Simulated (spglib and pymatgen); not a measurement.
# Tm(AlGe)$_{2}$ in P-3m1

Space group P-3m1 (No. 164); a = b = 4.220 Å, c = 6.523 Å, α = β = 90.00°, γ = 120.00°

```csv
atom,site,symmetry,x,y,z
Tm,1a,-3m.,0.0000,0.0000,0.0000
Al,2d,3m.,0.6667,0.3333,0.3535
Ge,2d,3m.,0.3333,0.6667,0.2554
```

### Question
Generate every atomic position in the conventional cell.

### Answer
5 atoms, in fractional coordinates:

```tsv
atom	x	y	z
Tm	0.0000	0.0000	0.0000
Al	0.3333	0.6667	0.6465
Al	0.6667	0.3333	0.3535
Ge	0.3333	0.6667	0.2554
Ge	0.6667	0.3333	0.7446
```

The structure is the DFT-relaxed one (GGA, GGA+U or r2SCAN) of Materials Project entry mp-1206602. Analysis: spglib and pymatgen, 0.01 Å.
